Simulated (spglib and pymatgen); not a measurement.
Film: Hf2HC, R-3m, hexagonal axes (No. 166), a = b = 3.2913 Å, c = 15.5352 Å, α = β = 90.00°, γ = 120.00°.

Substrate: CaF2, Fm-3m (No. 225), a = b = c = 5.5160 Å, α = β = γ = 90.00°; face (110).

Problem. Find a small coincidence cell for low-index faces of Hf2HC on CaF2 (110), and its misfit.

Solution. One answer among several that fit: lattice matching after Zur and McGill, cells up to 250 Å², about 3 % in length and 1 % in angle, strain as put on the film; geometry alone, chemistry at the interface ignored.

```tsv
film face	film meshes	substrate meshes	area (Å²)	side 1 (Å)	side 2 (Å)	angle (°)	strain 1 (%)	strain 2 (%)
(001)	20	9	193.6	11.70	16.55	90.0	+2.6	+0.6
(100)	none	–	–	–	–	–	–	–
(110)	none	–	–	–	–	–	–	–
(012)	6	5	107.6	5.52	19.50	90.0	-0.0	-1.2
```

CaF2: Coordinates from mp-2741 of the Materials Project (computed, not measured).

The structure is the DFT-relaxed one (GGA, GGA+U or r2SCAN) of Materials Project entry mp-1224333. Analysis: spglib and pymatgen, 0.01 Å.
